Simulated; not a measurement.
# 2H-HfCl2 bilayer (AA) in a perpendicular field, part 4 of 4

Wanted: the out-of-plane response of the 2H-HfCl2 bilayer (AA). A positive field points along +c.

Plane-wave DFT, PBE-D3(BJ), built-in PAW (the session's first sound run).

So far. Step 12 (Response, atoms relaxed): The induced dipole is that of a conductor 10.01 Å thick. Step 13 (With spin-orbit coupling, k-mesh 12×12×1): The gap is 0.83 eV. The band edges sampled here don't span that gap, so no ionisation energy or affinity is read off.

## Step 15: With spin-orbit coupling, k-mesh 12×12×1, field 0.3 V/Å

This step: plane-wave DFT, PBE, fully relativistic PAW with spin-orbit coupling.

The same in a field along the normal.

input.yaml

```yaml
crystal:
  lattice:
    - [3.3158004724, 0.0, 0.0]
    - [-1.6579002362, 2.871567443, 0.0]
    - [0.0, 0.0, 28.4277885502]
  atoms:
    - { symbol: Cl, position: [0.3333333333, 0.6666666667, 0.316591633] }
    - { symbol: Hf, position: [0.0, 0.0, 0.3776760485] }
    - { symbol: Cl, position: [0.3333333333, 0.6666666667, 0.4386368382] }
    - { symbol: Cl, position: [0.3333333333, 0.6666666667, 0.5613631618] }
    - { symbol: Hf, position: [0.0, 0.0, 0.6223239515] }
    - { symbol: Cl, position: [0.3333333333, 0.6666666667, 0.683408367] }
kpoints:
  mp_grid: { grid: [12, 12, 1] }
  band_path: { path: [[0, 0, 0], [0.12, 0, 0]], npoints: 24 }
hamiltonian:
  xc: pbe
  pseudopotentials: { kind: paw_fr }
magnetization:
  noncollinear: true
  spin_orbit: true
scf:
  occupations: { method: fermi_dirac, width: 0.05 }
  convergence: { dr2_threshold: 1.0e-09 }
efield:
  axis: 3
  dipole_correction: true
  ramp_position: 0.9524
  ramp_width: 0.0951
  amplitude: 0.3
output:
  write_potential: true
  write_density: true
  volumetric_format: npy
```

Started as:

```sh
dft run input.yaml --threads 4 --pin off --max-ram 6144MiB --backend cpu --events-out ev --progress --plain --runs-dir out
```

Numbers of over 12 decimals in the logs are rounded to 6 here.

The program printed:

```text
[...]
Crystal: 6 atoms, lattice volume = 270.676 Å³
Basis set: ecut = 420 eV, 5387 PW (Γ)
Bands: 96, of which v1, the nominal top of the filled ones, is band 80 counted from 1 (79 counted from 0)
Symmetry: 6 space group operations + 6 with time reversal
k-points: 19 of 144 (time reversal used)
[...]
k-point 0: bands = [... 76 lower, 2.3414, 2.3414, 2.9823, 2.9823, 4.4652, 4.4652, 4.8046, 4.8046, ... 12 higher]
  k-point 1: bands = [... 76 lower, 2.3781, 2.3781, 2.9967, 2.9971, 4.4033, 4.4071, 4.8160, 4.8165, ... 12 higher]
  k-point 2: bands = [... 76 lower, 2.3921, 2.3925, 2.9671, 2.9672, 4.2759, 4.2878, 4.8700, 4.8802, ... 12 higher]
  k-point 18: bands = [... 76 lower, 3.2388, 3.2862, 3.7921, 3.8402, 5.4748, 5.6610, 5.9107, 6.0145, ... 12 higher]
[key lines of the parts left out:]
SCF converged after 13 iterations
Magnetization: |M| = 0.0000 μB,  M = (+0.0000, +0.0000, +0.0000) μB
Free energy (F): -35807.047786 eV
Fermi energy:    3.974127 eV
Dipole field:    D = 0.106059 V/Å  (p = 0.158648 e·Å, saw-weighted, corrected)
```

The job ended after 93 s (4 threads of Arm Neoverse V2, shared host; peak memory 2.5 GiB).

This step gave:

```
energy at zero smearing            : -35807.0474 eV
dipole along the normal            : 0.1586 e·Å
gap along the path                 : 1.331 eV
smallest direct gap along the path : 1.332 eV
gap, the smaller of path and mesh  : 0.3806 eV
```

The dipole is 0.159 e·Å, and the gap 0.381 eV.

## Step 16: Spin splitting near the zone centre, field 0.3 V/Å

This step: plane-wave DFT, PBE, fully relativistic PAW with spin-orbit coupling; spin splitting near the zone centre.

Numbers from this step:

```yaml
largest_split_over_2k_that_stays_linear_in_k: 0.3428 eV Å
```

## Step 17: Varying the input: basis.ecutwfc = "450 eV"

This step: plane-wave DFT, PBE-D3(BJ), built-in PAW.

A run with a changed input: it repeats the earlier run at 0.05 V/Å with basis.ecutwfc to 450 eV.

input.yaml, the sections that differ from step 15:

```yaml
kpoints:
  mp_grid: { grid: [18, 18, 1] }
  band_path:
    path: [[0, 0, 0], [0.5, 0, 0], [0.33333333, 0.33333333, 0], [0, 0, 0]]
    npoints: 16
hamiltonian:
  xc: pbe
  dispersion: d3bj
scf:
  occupations: { method: fermi_dirac, width: 0.05 }
  convergence: { dr2_threshold: 1.0e-10 }
efield:
  axis: 3
  dipole_correction: true
  ramp_position: 0.97
  ramp_width: 0.06
  amplitude: 0.05
basis:
  ecutwfc: "450 eV"
# crystal, output: as in step 15
# magnetization: removed
```

The program printed:

```text
[...]
Crystal: 6 atoms, lattice volume = 270.676 Å³
Basis set: ecut = 450 eV, 5847 PW (Γ)
Bands: 48, of which v1, the nominal top of the filled ones, is band 40 counted from 1 (39 counted from 0)
Symmetry: 6 space group operations
k-points: 37 of 324 (time reversal used)
[...]
SCF iter  13: F=-35771.251459 eV  HF=-35771.251459 eV  |F-HF|=5.82e-11  |Δ(HF+E_count)|=  4.37e-11  Δρ=5.69e-8  dr2=1.07e-11  ethr=1.00e-12  p=0.026 e·Å  D=1.74e-2 V/Å  ΔV_dip=-0.49 eV  dr2_dipole=8.40e-16  V_vac-E_F(+/−)=3.69/2.88 eV  ⟨swp⟩=10.3  Hψ=6088  notcnv=0
SCF 1 converged in 13 iterations: F = -35771.251459 eV  dr2 = 1.07e-11
[...]
SCF converged after 13 iterations
Free energy (F): -35771.251459 eV
[...]
Internal energy: -35771.251444 eV  (E = F + TS)
E sigma→0 (E₀):  -35771.251451 eV
Entropy (-TS):   -0.000015 eV (-0.003 meV/atom)
Fermi energy:    3.958252 eV
Dipole field:    D = 0.017366 V/Å  (p = 0.025978 e·Å, saw-weighted, corrected)
Work function:   not extracted (applied field tilts the vacuum); planar V_es + V_field profile in the machine report
[...]
--- Band table (eV; the first three rows and the last of 37) ---
  k-point 0: bands = [... 36 lower, -0.7885, -0.7885, 2.4987, 2.8254, 4.8604, 4.8604, 4.9636, 4.9636, ... 4 higher]
  k-point 1: bands = [... 36 lower, -0.8750, -0.8293, 2.5215, 2.8294, 4.7839, 4.8942, 4.9072, 5.0104, ... 4 higher]
  k-point 2: bands = [... 36 lower, -1.0373, -0.9415, 2.5712, 2.8248, 4.6159, 4.7684, 5.0517, 5.1549, ... 4 higher]
  k-point 36: bands = [... 36 lower, -2.2229, -1.9069, 3.4979, 3.6014, 5.8026, 6.0611, 6.1676, 6.2680, ... 4 higher]
```

The job ended after 22 s (4 threads; peak memory 0.93 GiB; 87 s of CPU time).

This step gave:

| Quantity | Value |
| --- | --- |
| dipole along the normal | 0.02598 e·Å |
| gap along the path | 0.7938 eV |
| smallest direct gap along the path | 1.641 eV |
| gap, the smaller of path and mesh | 0.7938 eV |

The electronic bands at the labelled points (eV, zero at the Fermi level of the run, which the smearing sets inside the gap):

```csv
point,band 37,band 38,band 39,band 40,band 41,band 42,band 43,band 44
Γ,-4.75,-4.75,-1.46,-1.13,0.90,0.90,1.01,1.01
halfway,-5.15,-5.05,-1.51,-1.38,0.76,1.05,1.83,1.93
M,-5.26,-5.15,-1.81,-1.68,1.93,2.17,2.34,2.61
halfway,-5.93,-5.79,-1.21,-1.09,2.10,2.31,2.39,2.54
K,-6.18,-5.87,-0.46,-0.36,1.84,2.10,2.21,2.31
halfway,-5.35,-5.33,-1.37,-1.26,0.56,0.85,2.16,2.39
Γ,-4.75,-4.75,-1.46,-1.13,0.90,0.90,1.01,1.01
```

```csv
quantity,this run,earlier run,difference
dipole along the normal (e·Å),0.02598,0.02598,-4.8e-8
gap along the path (eV),0.7938,0.7937,4.2e-5
smallest direct gap along the path (eV),1.641,1.641,-1.0e-5
```

Nothing in the table moves by 0.01 in its unit (for the dipole 0.5 % and 5e-5 e·Å).

## Step 18: The same run with other settings

Another changed input: it repeats the earlier run at 0.05 V/Å with scf.n_extra_bands to 16, scf.occupations.width from 0.05 removed and scf.occupations.method from fermi_dirac to tetrahedron_uncorrected.

input.yaml: that of step 17 with these lines changed.

```diff
@@ -21,4 +21,5 @@
 scf:
-  occupations: { method: fermi_dirac, width: 0.05 }
+  occupations: { method: tetrahedron_uncorrected }
   convergence: { dr2_threshold: 1.0e-10 }
+  n_extra_bands: 16
 efield:
@@ -33,3 +34 @@
   volumetric_format: npy
-basis:
-  ecutwfc: "450 eV"
```

The program printed:

```text
[...]
Crystal: 6 atoms, lattice volume = 270.676 Å³
Basis set: ecut = 420 eV, 5387 PW (Γ)
Bands: 56, of which v1, the nominal top of the filled ones, is band 40 counted from 1 (39 counted from 0)
Symmetry: 6 space group operations
k-points: 37 of 324 (time reversal used)
[...]
SCF iter  15: F=-35771.250217 eV  HF=-35771.250217 eV  |F-HF|=4.37e-11  |Δ(HF+E_count)|=  1.46e-11  Δρ=1.45e-8  dr2=5.18e-13  ethr=1.00e-12  p=0.026 e·Å  D=1.74e-2 V/Å  ΔV_dip=-0.49 eV  dr2_dipole=2.70e-15  V_vac-E_F(+/−)=4.04/3.23 eV  ⟨swp⟩=1.0  Hψ=3928  notcnv=0
SCF 1 converged in 15 iterations: F = -35771.250217 eV  dr2 = 5.18e-13
[...]
SCF converged after 15 iterations
Stability not checked: this state was not tested for a lower state beside it, because the mixer in use, unlike msr1, does not test its closes by its own steps (another_mixer; see scf.mixing.algorithm and scf.lower_state_search)
an eigenvalue changed by more than its tolerance at an iteration that met the thresholds in force, so the SCF went on 2 times: the last check found none over its tolerance
Free energy (F): -35771.250217 eV
[...]
Internal energy: -35771.250217 eV  (E = F + TS)
E sigma→0 (E₀):  -35771.250217 eV
Fermi energy:    3.601547 eV
Dipole field:    D = 0.017354 V/Å  (p = 0.025960 e·Å, saw-weighted, corrected)
Work function:   not extracted (applied field tilts the vacuum); planar V_es + V_field profile in the machine report
[...]
--- Band table (eV; the first three rows and the last of 37) ---
  k-point 0: bands = [... 36 lower, -0.7883, -0.7883, 2.4986, 2.8254, 4.8602, 4.8602, 4.9636, 4.9636, ... 12 higher]
  k-point 1: bands = [... 36 lower, -0.8747, -0.8290, 2.5214, 2.8294, 4.7837, 4.8943, 4.9070, 5.0104, ... 12 higher]
  k-point 2: bands = [... 36 lower, -1.0372, -0.9413, 2.5711, 2.8248, 4.6158, 4.7684, 5.0515, 5.1550, ... 12 higher]
  k-point 36: bands = [... 36 lower, -2.2229, -1.9069, 3.4978, 3.6015, 5.8024, 6.0610, 6.1674, 6.2681, ... 12 higher]
```

It took 24 s on 4 threads; peak memory 0.97 GiB; 95 s of CPU time.

Numbers from this step:

```yaml
gap_on_the_k_mesh: 0.8046 eV
dipole_along_the_normal: 0.02596 e·Å
gap_along_the_path: 0.7935 eV
gap_the_smaller_of_path_and_mesh: 0.7935 eV
```

The electronic bands at the labelled points (eV, zero at the Fermi level):

```csv
point,band 37,band 38,band 39,band 40,band 41,band 42,band 43,band 44
Γ,-4.39,-4.39,-1.10,-0.78,1.26,1.26,1.36,1.36
halfway,-4.80,-4.69,-1.15,-1.03,1.12,1.41,2.19,2.29
M,-4.90,-4.79,-1.45,-1.32,2.29,2.53,2.70,2.97
halfway,-5.57,-5.43,-0.85,-0.74,2.45,2.67,2.75,2.90
K,-5.82,-5.51,-0.10,0.00,2.20,2.46,2.57,2.67
halfway,-5.00,-4.97,-1.01,-0.90,0.91,1.21,2.51,2.74
Γ,-4.39,-4.39,-1.10,-0.78,1.26,1.26,1.36,1.36
```

```csv
quantity,this run,earlier run,difference
dipole along the normal (e·Å),0.02596,0.02598,-1.8e-5
gap along the path (eV),0.7935,0.7937,-2.2e-4
smallest direct gap along the path (eV),1.641,1.641,-1.6e-4
```

Nothing in the table moves by 0.01 in its unit (for the dipole 0.5 % and 5e-5 e·Å). The run took 15 SCF cycles against 13.

The path shows an indirect gap of 0.79 eV (valence top at K, conduction bottom between K and Γ). The least direct gap is 1.64 eV.

## Step 19: Summary of results

| Item | Value |
| --- | --- |
| gap without field | 0.843 eV |
| ionisation energy, upper face | 3.69 eV |
| electron affinity, upper face | 2.85 eV |
| equivalent conductor thickness, atoms held | 9.88 Å |
| equivalent conductor thickness, atoms relaxed | 10.0 Å |
| largest split over 2k that stays linear in k at 0 V/Å | 0 eV Å |
| largest split over 2k that stays linear in k at 0.3 V/Å | 0.343 eV Å |

**Reading.** The induced dipole equals that of a perfect conductor 9.88 Å thick, while the outer atoms lie 10.43 Å apart; an out-of-plane ε follows only once a thickness t is chosen, by 1 − 1/ε = 9.88 Å / t. The gap goes from 0.84 eV to 0.38 eV at 0.3 V/Å. Letting the atoms follow the field adds 0.13 Å to the equivalent conductor thickness: the ionic part of the response. Semilocal functionals give gaps that are too small, and excitons are not included. The field series itself is without spin-orbit coupling.

[Logs are printed without paths, hosts, clocks, repeated set-up lines and the standing remarks that a program may print on its own settings, such as how far it seeks lower states.]

[Hosts, paths, dates, database ids (printed as entryN), source tags and the programs' standing remarks are cut or masked in the printed files.]

[Maps of the electrostatic potential energy from the program leave out the sawtooth potential of an applied field or a dipole correction, so their vacuum need not be flat; planar profiles and work functions include it.]
